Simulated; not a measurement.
## Sr on Pb(110): change of the work function

Wanted: Δφ(θ) for Sr/Pb(110), starting from the hollow site.

Program: an electronic-structure code. Level of theory: plane-wave DFT, PBE, built-in PAW, in the first sound run; inputs show where later runs differ. Results are calculated unless marked as measured.

Most raw output is cut from this account.

**1. Starting point**

The cell holds 5 atoms: 5 Pb. Cell: a = 4.950 Å, b = 3.500 Å, c = 25.000 Å, α = 90.0°, β = 90.0°, γ = 90.0°. Vacuum lies along c.

As a file:

```cif
data_structure
_symmetry_space_group_name_H-M 'P 1'
_symmetry_Int_Tables_number 1
_cell_length_a 4.9500
_cell_length_b 3.5002
_cell_length_c 25.0004
_cell_angle_alpha 90.000
_cell_angle_beta 90.000
_cell_angle_gamma 90.000
_cell_volume 433.15
loop_
_atom_site_label
_atom_site_type_symbol
_atom_site_fract_x
_atom_site_fract_y
_atom_site_fract_z
_atom_site_occupancy
Pb1 Pb 0.00000 0.00000 0.35999 1
Pb2 Pb 0.50000 0.50000 0.43000 1
Pb3 Pb 0.00000 0.00000 0.50000 1
Pb4 Pb 0.50000 0.50000 0.57000 1
Pb5 Pb 0.00000 0.00000 0.64001 1
```

**2. The clean slab**

The bare slab comes first, as the zero from which every change is counted. The two lowest layers are held at bulk places and the upper ones relax. The dipole correction removes the false field that a one-sided slab makes across the periodic vacuum, so each face gets a flat vacuum level of its own.

Input file input.yaml:

```yaml
crystal:
  lattice:
    - [4.95, 0.0, 0.0]
    - [0.0, 3.5001785669, 0.0]
    - [0.0, 0.0, 25.0003571337]
  atoms:
    - { symbol: Pb, position: [0.0, 0.0, 0.3599948573] }
    - { symbol: Pb, position: [0.5, 0.5, 0.4299974287] }
    - { symbol: Pb, position: [0.0, 0.0, 0.5] }
    - { symbol: Pb, position: [0.5, 0.5, 0.5700025713] }
    - { symbol: Pb, position: [0.0, 0.0, 0.6400051427] }
kpoints:
  mp_grid: { grid: [6, 9, 1] }
hamiltonian:
  xc: pbe
scf:
  occupations: { method: fermi_dirac, width: 0.1 }
  convergence: { dr2_threshold: 1.0e-08 }
efield:
  axis: 3
  dipole_correction: true
  ramp_position: 0.97
  ramp_width: 0.06
relax:
  f_tol: 0.02
  max_steps: 60
  constraints: [{ sites: [0, 1] }]
output:
  write_potential: true
  write_density: true
  volumetric_format: npy
```

Command:

```
> dft run input.yaml --threads 4 --pin off --max-ram 12288MiB --backend cpu --events-out ev --progress --plain --runs-dir out
```

Elapsed: 26 s, on 4 threads of Arm Neoverse V1, shared host; peak memory 0.87 GiB.

Step by step:

```
step  energy less that of the first step (eV)  largest force component (eV/Å)
   1                                   0.0000                          0.3240
   2                                  -0.0246                          0.0983
   3                                  -0.0276                          0.0130
```

Forces are held to the 4 operations that the run works with; a distortion that breaks them can't arise in this run.

The atoms that moved most (Å):

```
atom     dx     dy      dz  length
 Pb4  0.000  0.000   0.130   0.130
 Pb5  0.000  0.000  -0.063   0.063
```

This step gave:

* energy at zero smearing: -59531.2774 eV
* work function, upper face: 3.698 eV
* work function, lower face: 3.671 eV
* dipole along the normal: -0.002570 e·Å
* step between the vacuum levels: 0.02684 eV

Running mean over 1.75 Å of the planar mean; the ramp of the sawtooth is left out. Table of electron's electrostatic potential energy less the Fermi level by z:

```
z (Å)  electron's electrostatic potential energy less the Fermi level (eV)
  3.5                                                                 3.67
  4.0                                                                 3.67
  4.5                                                                 3.67
  5.0                                                                 3.67
  5.5                                                                 3.66
  6.0                                                                 3.63
  6.5                                                                 3.53
  7.0                                                                 3.22
  7.5                                                                 2.09
  8.0                                                               -0.316
  8.5                                                                -2.93
  9.0                                                                -4.77
  9.5                                                                -5.33
 10.0                                                                -5.44
 10.5                                                                -5.45
 11.0                                                                -5.45
 11.5                                                                -5.47
 12.0                                                                -5.47
 12.5                                                                -5.33
 13.0                                                                -4.96
 13.5                                                                -4.88
 14.0                                                                -5.13
 14.5                                                                -6.00
 15.0                                                                -6.43
 15.5                                                                -6.25
 16.0                                                                -5.09
 16.5                                                                -2.71
 17.0                                                               0.0124
 17.5                                                                 2.34
 18.0                                                                 3.31
 18.5                                                                 3.58
 19.0                                                                 3.66
 19.5                                                                 3.69
 20.0                                                                 3.69
 20.5                                                                 3.70
 21.0                                                                 3.70
 21.5                                                                 3.70
```

The relaxation took 3 steps and lowered the energy by 0.028 eV; the largest force on the free atoms ends at 0.013 eV/Å.

The work function of the upper face is 3.70 eV.

**3. Adsorbate added, k-mesh 3×5×1, coverage 0.25 ML**

System of this step: Sr/Pb(110). The cell holds 21 atoms: 20 Pb and 1 Sr. Its edges and angles: a = 9.900 Å, b = 7.000 Å, c = 26.843 Å, α = 90.0°, β = 90.0°, γ = 90.0°. Vacuum lies along c.

The clean slab as it ended is repeated in the plane and the adsorbate is set on one face; the cell's size fixes the coverage, and the k-mesh shrinks with it to keep the sampling density about even. Adsorbate and upper layers relax, since the dipole depends on the height.

Input file input.yaml:

```yaml
crystal:
  lattice:
    - [9.9, 0.0, 0.0]
    - [0.0, 7.0003571338, 0.0]
    - [0.0, 0.0, 26.8434684595]
  atoms:
    - { symbol: Pb, position: [0.0, 0.0, 0.3352770903] }
    - { symbol: Pb, position: [0.25, 0.25, 0.4004731841] }
    - { symbol: Pb, position: [0.0, 0.0, 0.4658412512] }
    - { symbol: Pb, position: [0.25, 0.25, 0.5357128835] }
    - { symbol: Pb, position: [0.0, 0.0, 0.593731312] }
    - { symbol: Pb, position: [0.0, 0.5, 0.3352770903] }
    - { symbol: Pb, position: [0.25, 0.75, 0.4004731841] }
    - { symbol: Pb, position: [0.0, 0.5, 0.4658412512] }
    - { symbol: Pb, position: [0.25, 0.75, 0.5357128835] }
    - { symbol: Pb, position: [0.0, 0.5, 0.593731312] }
    - { symbol: Pb, position: [0.5, 0.0, 0.3352770903] }
    - { symbol: Pb, position: [0.75, 0.25, 0.4004731841] }
    - { symbol: Pb, position: [0.5, 0.0, 0.4658412512] }
    - { symbol: Pb, position: [0.75, 0.25, 0.5357128835] }
    - { symbol: Pb, position: [0.5, 0.0, 0.593731312] }
    - { symbol: Pb, position: [0.5, 0.5, 0.3352770903] }
    - { symbol: Pb, position: [0.75, 0.75, 0.4004731841] }
    - { symbol: Pb, position: [0.5, 0.5, 0.4658412512] }
    - { symbol: Pb, position: [0.75, 0.75, 0.5357128835] }
    - { symbol: Pb, position: [0.5, 0.5, 0.593731312] }
    - { symbol: Sr, position: [0.25, 0.25, 0.6647229097] }
kpoints:
  mp_grid: { grid: [3, 5, 1] }
hamiltonian:
  xc: pbe
scf:
  occupations: { method: fermi_dirac, width: 0.1 }
  convergence: { dr2_threshold: 1.0e-08 }
efield:
  axis: 3
  dipole_correction: true
  ramp_position: 0.97
  ramp_width: 0.06
relax:
  f_tol: 0.02
  max_steps: 60
  constraints: [{ sites: [0, 1, 5, 6, 10, 11, 15, 16] }]
output:
  bader: true
  dos: { projected: true, e_range: [-8, 4] }
  write_potential: true
  write_density: true
  volumetric_format: npy
  elf: true
```

Wall time 6 min (4 threads); peak memory 6.4 GiB.

Relaxation path:

```
step  energy less that of the first step (eV)  largest force component (eV/Å)
   1                                   0.0000                          0.4392
   2                                  -0.0731                          0.1500
   3                                  -0.0970                          0.0252
   4                                  -0.0978                          0.0077
```

The run keeps the 4 symmetry operations that it works with, so distortions that break them were not tested.

The atoms that moved most (Å):

```
atom      dx      dy      dz  length
Sr21   0.000   0.000  -0.282   0.282
 Pb4   0.000   0.000  -0.251   0.251
Pb19   0.000   0.000   0.072   0.072
 Pb9   0.000   0.000   0.063   0.063
Pb18   0.012   0.032  -0.052   0.062
 Pb8  -0.012   0.032  -0.052   0.062
Pb13   0.012  -0.032  -0.052   0.062
 Pb3  -0.012  -0.032  -0.052   0.062
```

Final coordinates:

```xyz
21
Lattice="9.9000 0.0000 0.0000 0.0000 7.0004 0.0000 0.0000 0.0000 26.8435" Properties=species:S:1:pos:R:3
Pb    0.0000    0.0000    9.0000
Pb    2.4750    1.7501   10.7501
Pb   -0.0116   -0.0317   12.4533
Pb    2.4750    1.7501   14.1292
Pb   -0.0315   -0.0053   15.9277
Pb    0.0000    3.5002    9.0000
Pb    2.4750    5.2503   10.7501
Pb   -0.0116    3.5319   12.4533
Pb    2.4750    5.2503   14.4435
Pb   -0.0315    3.5055   15.9277
Pb    4.9500    0.0000    9.0000
Pb    7.4250    1.7501   10.7501
Pb    4.9616   -0.0317   12.4533
Pb    7.4250    1.7501   14.3618
Pb    4.9815   -0.0053   15.9277
Pb    4.9500    3.5002    9.0000
Pb    7.4250    5.2503   10.7501
Pb    4.9616    3.5319   12.4533
Pb    7.4250    5.2503   14.4520
Pb    4.9815    3.5055   15.9277
Sr    2.4750    1.7501   17.5619
```

This step gave:

| Quantity | Value |
| --- | --- |
| energy at zero smearing | -241669.9591 eV |
| work function, upper face | 2.584 eV |
| work function, lower face | 3.668 eV |
| dipole along the normal | 0.4151 e·Å |
| step between the vacuum levels | -1.084 eV |

Running mean over 1.75 Å of the planar mean; the ramp of the sawtooth is left out. Table of electron's electrostatic potential energy less the Fermi level by z:

```
z (Å)  electron's electrostatic potential energy less the Fermi level (eV)
    4                                                                 3.67
    5                                                                 3.66
    6                                                                 3.62
    7                                                                 3.22
    8                                                               -0.327
    9                                                                -4.79
   10                                                                -5.46
   11                                                                -5.66
   12                                                                -5.73
   13                                                                -4.94
   14                                                                -5.04
   15                                                                -6.29
   16                                                                -5.41
   17                                                                -2.24
   18                                                                0.426
   19                                                                 2.15
   20                                                                 2.51
   21                                                                 2.57
   22                                                                 2.58
   23                                                                 2.58
```

The density of states has structure finer than the step of the table below, so its rows give means over 0.5 eV, whole bins alone (the curve runs from -8 to 1.98 eV). Peaks (eV: height): -7.34: 32.8, -2.26: 32.6, -1.47: 33.7, 0.09: 50.5, 0.63: 30.4, 0.78: 31.4, 1.80: 34.2.

Table of density of states by energy, zero at the Fermi level; means over each step:

```
energy (eV)  density of states (states/eV a cell)
       -7.5                                  12.9
       -7.0                                  15.2
       -6.5                                  1.10
       -6.0                                     0
       -5.5                                     0
       -5.0                                     0
       -4.5                                     0
       -4.0                                0.0141
       -3.5                                  2.97
       -3.0                                  7.43
       -2.5                                  16.5
       -2.0                                  16.2
       -1.5                                  14.8
       -1.0                                  11.5
       -0.5                                  12.1
        0.0                                  10.1
        0.5                                  16.4
        1.0                                  16.1
        1.5                                  17.1
```

Projected DOS per atom over height of the atomic layer and energy from the Fermi level. Layers: Pb4 Pb4 Pb4 Pb4 Pb4 Sr from below.

Values in states/eV, 22 rows by 6 columns, each cell a mean:
```
0.91 0.64 0.54 0.65 0.67 0.22
0.69 0.62 0.49 0.82 0.74 0.47
0.98 0.56 0.69 0.66 0.86 0.89
1.04 0.33 0.68 0.39 0.93 0.36
0.60 0.34 0.34 0.27 0.56 0.32
0.80 0.48 0.44 0.45 0.95 0.30
0.64 0.47 0.46 0.45 0.69 0.15
0.82 0.82 0.54 0.75 0.81 0.20
0.56 0.69 0.70 0.66 0.59 0.13
0.60 0.86 0.83 0.91 0.83 0.10
0.36 0.51 0.64 0.58 0.52 0.11
0.16 0.28 0.38 0.35 0.23 0.07
0.02 0.04 0.06 0.05 0.02 0.00
0.00 0.00 0.00 0.00 0.00 0.00
0.00 0.00 0.00 0.00 0.00 0.00
0.00 0.00 0.00 0.00 0.00 0.00
0.00 0.00 0.00 0.00 0.00 0.00
0.00 0.00 0.00 0.00 0.00 0.00
0.00 0.01 0.01 0.01 0.01 0.00
0.60 0.70 0.65 0.62 0.66 0.01
0.70 0.82 0.64 0.79 0.68 0.03
0.67 0.57 0.42 0.59 0.65 0.02
```
Columns: height of the atomic layer (Å) from 9 to 17.6 (not evenly spaced); rows upwards: energy from the Fermi level (eV) from -7.96 to 1.95.

Electrostatic potential energy in the ca plane at fractional y = 0.250, with atoms of Pb and Sr within 0.2 Å of it. With pseudopotentials it is smooth inside the atoms' cores, unlike the true potential.

Ten even steps from '0' (-40 eV) to '9' (5 eV), each cell a mean:
```
99999999999999999999999999999999999999999999
99999999999999999999999999999999999999999999
99999888999999988899999999999999999999999999
99986435799998643589999999999999999999999999
99972000489986100048999999999999999999999999
99850230179984023028999999999999999999999999
99850120279985012038999999999999999999999999
99974102689997310268999999999999999999999999
99998767899999876789999999999999999999999999
99999999999999999999999999999999999999999999
99999999999999999999999999999999999999999999
99999999999999999999999999999999999999999999
99999999999999999999999999999999999999999999
99999999999999999999999999999999999999999999
99999888999999888999999888889999999999999999
99986435799987434789987644678999999999999999
99972000489973000279985100268899999999999999
99850230179860131068873000047899999999999999
99850120279971021178874000057899999999999999
99974102689985101589986311478899999999999999
99998767899998767899998767788999999999999999
99999999999999999999999988899999999999999999
99999999999999999999999999999999999999999999
99999999999999999999999999999999999999999999
```
Columns run along c (16.0 Å, from fractional 0.33 to 0.92 of the cell; values clipped at the 3rd and 97th percentile), rows up along a (9.9 Å). Atoms in or near the plane, at fractional coordinates: Pb at (0.40, 0.25), Pb at (0.53, 0.25), Pb at (0.40, 0.75), Pb at (0.54, 0.75), Sr at (0.65, 0.25).

Valence density in the ca plane at fractional y = 0.250, with atoms of Pb and Sr within 0.2 Å of it. It is the smooth field of the valence electrons, not physical close to the nuclei.

Ten steps, logarithmic in the rise over the least value, from '0' (0.0 e/Å³) to '9' (8.7 e/Å³), each cell a mean:
```
11111111111111101111111100000000000000000000
11111111111111111111111000000000000000000000
11112222111111222221110000000000000000000000
01123554321112455431100000000000000000000000
01236787531124688742100000000000000000000000
01247998632125799853100000000000000000000000
01247898531124799852100000000000000000000000
01135676421123567532100000000000000000000000
01122333211112333321100000000000000000000000
11111111111111111111110000000000000000000000
11111111111111111111111000000000000000000000
11111101111111001111111100000000000000000000
11111111111111101111111100000000000000000000
11111111111111111111111110000000000000000000
11112222111112222211111121100000000000000000
01123554321123454321112454310000000000000000
01236787532235787532124677631000000000000000
01247998632246999642125767742000000000000000
01247898532236898632125777641000000000000000
01135676421124676421113566521000000000000000
01122333211112333221111233210000000000000000
11111111111111111111111111000000000000000000
11111111111111111111111110000000000000000000
11111101111111000111111100000000000000000000
```
Columns run along c (16.0 Å, from fractional 0.33 to 0.92 of the cell), rows up along a (9.9 Å). Atoms in or near the plane, at fractional coordinates: Pb at (0.40, 0.25), Pb at (0.53, 0.25), Pb at (0.40, 0.75), Pb at (0.54, 0.75), Sr at (0.65, 0.25).

ELF in the ca plane at fractional y = 0.250, with atoms of Pb and Sr within 0.2 Å of it. It is the smooth field of the valence electrons, not physical close to the nuclei.

Values, 13 rows by 16 columns, each cell a mean:
```
0.24 0.19 0.14 0.17 0.17 0.13 0.19 0.23 0.22 0.18 0.11 0.05 0.02 0.00 0.00 0.00
0.21 0.30 0.33 0.23 0.21 0.32 0.31 0.22 0.13 0.07 0.03 0.01 0.00 0.00 0.00 0.00
0.22 0.34 0.22 0.33 0.30 0.26 0.31 0.24 0.06 0.02 0.01 0.00 0.00 0.00 0.00 0.00
0.23 0.32 0.14 0.33 0.31 0.19 0.28 0.25 0.06 0.01 0.00 0.00 0.00 0.00 0.00 0.00
0.21 0.33 0.36 0.26 0.23 0.36 0.34 0.22 0.11 0.05 0.02 0.01 0.00 0.00 0.00 0.00
0.24 0.21 0.18 0.18 0.17 0.16 0.21 0.22 0.20 0.15 0.09 0.04 0.01 0.00 0.00 0.00
0.25 0.18 0.11 0.17 0.17 0.10 0.17 0.24 0.28 0.24 0.17 0.10 0.04 0.01 0.00 0.00
0.23 0.24 0.23 0.18 0.19 0.22 0.23 0.25 0.17 0.10 0.09 0.15 0.10 0.02 0.00 0.00
0.20 0.35 0.35 0.28 0.31 0.35 0.35 0.20 0.49 0.63 0.12 0.14 0.18 0.05 0.00 0.00
0.22 0.31 0.09 0.33 0.35 0.07 0.33 0.22 0.64 0.61 0.27 0.13 0.22 0.06 0.00 0.00
0.21 0.36 0.30 0.30 0.33 0.29 0.36 0.20 0.61 0.73 0.16 0.14 0.19 0.05 0.00 0.00
0.22 0.27 0.28 0.20 0.21 0.27 0.26 0.24 0.16 0.15 0.07 0.16 0.11 0.03 0.00 0.00
0.24 0.18 0.12 0.17 0.17 0.11 0.17 0.24 0.28 0.22 0.17 0.12 0.05 0.01 0.00 0.00
```
Columns run along c (16.0 Å, from fractional 0.33 to 0.92 of the cell), rows up along a (9.9 Å). Atoms in or near the plane, at fractional coordinates: Pb at (0.40, 0.25), Pb at (0.53, 0.25), Pb at (0.40, 0.75), Pb at (0.54, 0.75), Sr at (0.65, 0.25).

The relaxation took 4 steps and lowered the energy by 0.098 eV; the largest force on the free atoms ends at 0.0077 eV/Å.

By hand: a sheet of dipoles makes a step −p/(ε₀A) in the electron's potential. With e/ε₀ = 180.95 V·Å, p = 0.4151 e·Å and A = 69.30 Å², that is −180.95 × (0.4151) / 69.30 = -1.084 eV, and the two vacuum levels of the run differ by -1.084 eV.

The covered face has 2.58 eV, -1.11 eV against the clean one; the bare back face has moved by -0.00 eV, a measure of how thin the slab is.

[end of part 1 of 3]

[Logs are printed without paths, hosts, clocks, repeated set-up lines and the standing remarks that a program may print on its own settings, such as how far it seeks lower states.]

[Hosts, paths, dates, database ids (printed as entryN), source tags and the programs' standing remarks are cut or masked in the printed files.]

[Maps of the electrostatic potential energy from the program leave out the sawtooth potential of an applied field or a dipole correction, so their vacuum need not be flat; planar profiles and work functions include it.]

[The density of states shown here was stored with 400 of the rows of the run's finer table, so its peaks can read low, often by over a quarter, or be missed, and its means over a window can be off by a tenth or more.]
